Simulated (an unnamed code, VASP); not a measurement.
# SnTe2 (1T-SnTe2, 1 layer): VASP beside the unnamed code, part 2 of 2

Wanted: the spread between two codes on one cell, functional and k mesh. The structure shown is the start of the unnamed-code relaxation below; VASP solves that cell, so the two are compared at the walk's first step.

VASP 6.6.1 and the unnamed code.

So far: The starting structure; the unnamed code: relaxation, PBE.

## Step 3: VASP: single point, PBE, start cell

Level of this step: PBE; plane waves and PAW (Te, Sn_d) (VASP).

The same cell, functional, mesh and smearing now go to VASP, with its own data sets.

Lines of VASP's logs that name or quote its potential files are left out.

The input, INCAR:

```
SYSTEM = SnTe2
PREC = Accurate
ENCUT = 400
EDIFF = 1E-06
NELM = 120
ISMEAR = -1
SIGMA = 0.05
LREAL = .FALSE.
ALGO = Normal
GGA = PE
NBANDS = 19
LORBIT = 11
LWAVE = .FALSE.
LCHARG = .FALSE.
ISIF = 2
LDIPOL = .TRUE.
IDIPOL = 3
DIPOL = 0.5 0.5 0.5
LVHAR = .TRUE.
LASPH = .TRUE.
GGA_COMPAT = .FALSE.
NELMDL = -8
```

The input, POSCAR:

```
SnTe2
1.0
    3.7845530000      0.0000000000      0.0000000000
   -1.8922770000      3.2775190000      0.0000000000
    0.0000000000      0.0000000000     20.0023460000
Te Sn
2 1
Direct
    0.6666667920      0.3333332316      0.4249501533
    0.3333334723      0.6666667684      0.5750498467
    0.0000000000      0.0000000000      0.5000000000
```

The input, KPOINTS:

```
Automatic mesh
0
Gamma
12 12 1
0 0 0
```

PAW data sets: Te and Sn_d (PBE family, release 64).

Command:

```sh
> mpirun -np 1 vasp_std
```

Numbers of over 12 decimals in the logs are rounded to 6 here.

The program printed:

```text
[banner, memory and clock lines left out]
running    1 mpi-ranks, on    1 nodes
 distrk:  each k-point on    1 cores,    1 groups
 distr:  one band on    1 cores,    1 groups

 POSCAR found type information on POSCAR TeSn
 POSCAR found :  2 types and       3 ions
 LDA part: xc-table for (Slater+PW92), standard interpolation
 POSCAR, INCAR and KPOINTS ok, starting setup
 FFT: planning ... GRIDC
 FFT: planning ... GRID_SOFT
 FFT: planning ... GRID
 WAVECAR not read
 entering main loop
       N       E                     dE             d eps       ncg     rms          rms(c)
DAV:   1     0.163154838894E+03    0.16315E+03   -0.10001E+04   850   0.928E+02
DAV:   2     0.545512238859E+01   -0.15770E+03   -0.15420E+03   892   0.223E+02
DAV:   3    -0.773552309084E+01   -0.13191E+02   -0.13134E+02   910   0.829E+01
DAV:   4    -0.822018539434E+01   -0.48466E+00   -0.48350E+00  1122   0.164E+01
DAV:   5    -0.822795160564E+01   -0.77662E-02   -0.77659E-02  1105   0.184E+00
DAV:   6    -0.822817389358E+01   -0.22229E-03   -0.22229E-03  1122   0.215E-01
DAV:   7    -0.822818376793E+01   -0.98744E-05   -0.98744E-05  1086   0.408E-02
DAV:   8    -0.822818422283E+01   -0.45490E-06   -0.45484E-06  1074   0.686E-03    0.117E+01
DAV:   9    -0.809872546626E+01    0.12946E+00   -0.13873E-01   985   0.438E+00    0.735E+00
DAV:  10    -0.806043069394E+01    0.38295E-01   -0.17117E-01   944   0.314E+00    0.807E-01
DAV:  11    -0.805665528946E+01    0.37754E-02   -0.23251E-02   935   0.177E+00    0.442E-01
DAV:  12    -0.805670217899E+01   -0.46890E-04   -0.12130E-03   887   0.282E-01    0.720E-02
DAV:  13    -0.805667483296E+01    0.27346E-04   -0.21062E-04  1125   0.151E-01    0.454E-02
DAV:  14    -0.805669294606E+01   -0.18113E-04   -0.94433E-05   843   0.610E-02    0.245E-02
DAV:  15    -0.805671303038E+01   -0.20084E-04   -0.52604E-06   891   0.130E-02    0.166E-02
DAV:  16    -0.805680954108E+01   -0.96511E-04   -0.24008E-05   766   0.154E-02    0.308E-03
DAV:  17    -0.805684342051E+01   -0.33879E-04   -0.21114E-06   727   0.504E-03    0.387E-03
DAV:  18    -0.805687284073E+01   -0.29420E-04   -0.24455E-06   635   0.682E-03    0.208E-03
DAV:  19    -0.805687455188E+01   -0.17112E-05   -0.70067E-08   810   0.288E-03    0.778E-04
DAV:  20    -0.805688130423E+01   -0.67523E-05   -0.56237E-07   720   0.277E-03    0.618E-04
DAV:  21    -0.805688265746E+01   -0.13532E-05   -0.89297E-08   796   0.121E-03    0.400E-04
DAV:  22    -0.805688622905E+01   -0.35716E-05   -0.74382E-08   693   0.857E-04    0.177E-04
DAV:  23    -0.805688772856E+01   -0.14995E-05   -0.40380E-08   706   0.561E-04    0.128E-04
DAV:  24    -0.805688826905E+01   -0.54050E-06   -0.14246E-08   702   0.349E-04
   1 F= -.80568883E+01 E0= -.80519001E+01  d E =-.997631E-02
```

Hardware: 1 MPI rank of Intel Xeon Platinum 8488C (Sapphire Rapids), shared host.

OUTCAR, selected parts (step 3):

```text
ion  position               nearest neighbor table
   1  0.667  0.333  0.425-   3 2.65   3 2.65   3 2.65
   2  0.333  0.667  0.575-   3 2.65   3 2.65   3 2.65
   3  0.000  0.000  0.500-   1 2.65   2 2.65   2 2.65   1 2.65   2 2.65   1 2.65

  LATTYP: Found a hexagonal cell.
 ALAT       =     3.7845530000
 C/A-ratio  =     5.2852598444

 Subroutine GETGRP returns: Found 12 space group operations
 (whereof 12 operations were pure point group operations)

The static configuration has the point symmetry D_3d.

 Found     19 irreducible k-points:

   k-points           NKPTS =     19   k-points in BZ     NKDIM =     19   number of bands    NBANDS=     19

   dimension x,y,z NGX =    28 NGY =   28 NGZ =  140
   dimension x,y,z NGXF=    56 NGYF=   56 NGZF=  280

   ENCUT  =  400.0 eV  29.40 Ry    5.42 a.u.   6.17  6.17 32.62*2*pi/ulx,y,z

   NELECT =      26.0000    total number of electrons

 k-points in reciprocal lattice and weights: Automatic mesh
   0.00000000  0.00000000  0.00000000       0.007
   0.08333333 -0.00000000  0.00000000       0.042
   0.16666667  0.00000000  0.00000000       0.042
   0.25000000  0.00000000  0.00000000       0.042
   0.33333333  0.00000000  0.00000000       0.042
   0.41666667  0.00000000  0.00000000       0.042
   0.50000000  0.00000000  0.00000000       0.021
   0.08333333  0.08333333  0.00000000       0.042
   0.16666667  0.08333333  0.00000000       0.083
[...]
0.33333333  0.25000000  0.00000000       0.083
   0.33333333  0.33333333  0.00000000       0.014

 dipolmoment           0.000000      0.000000     -0.000000 electrons x Angstroem

 average (electrostatic) potential at core
       1 -94.9136       2 -94.9136       3-108.2867

 E-fermi :  -0.7400

 k-point     1 :       0.0000    0.0000    0.0000
  band No.  band energies     occupation
    ...
      9      -2.4162      2.00000
     10      -1.8231      2.00000
     11      -1.8231      2.00000
     12      -0.9747      1.98189
     13      -0.9747      1.98189
     14       1.3813      0.00000
     15       1.8771      0.00000
     16       2.8115      0.00000
     17       2.8115      0.00000
     18       3.5618      0.00000
    ...

 k-point     2 :       0.0833   -0.0000    0.0000
  band No.  band energies     occupation
    ...
      9      -2.7929      2.00000
     10      -2.3476      2.00000
     11      -2.2311      2.00000
     12      -1.4556      2.00000
     13      -0.7903      1.46452
     14       1.7719      0.00000
     15       2.3639      0.00000
     16       2.9374      0.00000
     17       3.0303      0.00000
     18       3.7878      0.00000
    ...

 k-point     3 :       0.1667    0.0000    0.0000
  band No.  band energies     occupation
    ...
      9      -4.2778      2.00000
     10      -2.9054      2.00000
     11      -2.4894      2.00000
     12      -2.1993      2.00000
     13      -0.7178      0.78209
     14       1.2493      0.00000
     15       3.0392      0.00000
     16       3.6346      0.00000
     17       3.7526      0.00000
     18       3.9292      0.00000
    ...

  Total       14.7990116     14.7990113     15.4378303     -0.0000023      0.0000000      0.0000000
  in kB       95.5658108     95.5658085     99.6910338     -0.0000146      0.0000000      0.0000000
  external PRESSURE =      96.9408844 kB  Pullay stress =       0.0000000 kB

  energy-cutoff  :      400.00
  volume of cell :      248.11
      direct lattice vectors                 reciprocal lattice vectors
     3.784553000  0.000000000  0.000000000     0.264231998  0.152554457  0.000000000
    -1.892277000  3.277519000  0.000000000     0.000000000  0.305108834  0.000000000
     0.000000000  0.000000000 20.002346000     0.000000000  0.000000000  0.049994136

 POSITION                                       TOTAL-FORCE (eV/Angst)
 -----------------------------------------------------------------------------------
      1.89228      1.09251      8.50000        -0.000000      0.000000     -5.150198
      0.00000      2.18501     11.50235         0.000000     -0.000000      5.150198
      0.00000      0.00000     10.00117        -0.000000      0.000000      0.000000
 -----------------------------------------------------------------------------------
    total drift:                               -0.000244     -0.000000      0.000000

  FREE ENERGIE OF THE ION-ELECTRON SYSTEM (eV)
  ---------------------------------------------------
  free  energy   TOTEN  =        -8.0568882691 eV

  energy  without entropy=       -8.0469119603  energy(sigma->0) =       -8.05190011

 vacuum level on the upper side and lower side of the slab         4.267         4.267

 total charge
# of ion       s       p       d       tot
------------------------------------------
    1        1.395   2.127   0.054   3.576
    2        1.395   2.127   0.054   3.576
    3        1.095   1.393  10.206  12.693
--------------------------------------------------
tot          3.885   5.647  10.314  19.846

[... 3 further parts left out ...]
```

## Step 4: Comparison

Known differences besides the potentials themselves: the data sets hold 46 valence electrons in the unnamed code (on its default PAW (the set named soft_2) files) and 26 in VASP; the cutoff is 420 eV in the unnamed code and 400 eV in VASP. Total energies have different zeros and are not compared.

Forces (eV/Å; atoms numbered as in POSCAR):

```csv
atom,"unnamed code x, y, z","VASP x, y, z"
Te1,"0.000, 0.000, -5.103","0.000, 0.000, -5.150"
Te2,"0.000, 0.000, 5.103","0.000, 0.000, 5.150"
Sn3,"0.000, 0.000, 0.000","0.000, 0.000, 0.000"
```

The forces differ by 22 meV/Å r.m.s., which is 0.9 % of the r.m.s. force of 2.428 eV/Å (both taken over all components). Where the cell holds vacuum, a pressure given here is an average over it and none of the material.

## Step 5: Summary of results

| Quantity | Value |
| --- | --- |
| r.m.s. force difference (single point, PBE, start cell) | 0.91 % of the r.m.s. force |

**Reading.** The r.m.s. force difference is 0.91 % of the r.m.s. force (single point, PBE, start cell), within the 3 % picked in this series as the mark of a large difference. The data sets hold unlike numbers of valence electrons (46 in the unnamed code and 26 in VASP), so part of the differences may come from the potentials. How closely two codes agree says nothing of how well the functional describes the real material.

[Lines on the potential files, build, host, timing and source positions are cut from VASP's logs without a mark.]

[Logs are printed without paths, hosts, clocks, repeated set-up lines and the standing remarks that a program may print on its own settings, such as how far it seeks lower states.]

[Hosts, paths, dates, database ids (printed as entryN), source tags and the programs' standing remarks are cut or masked in the printed files.]

[VASP runs that did not converge can be left out without a line of their own.]
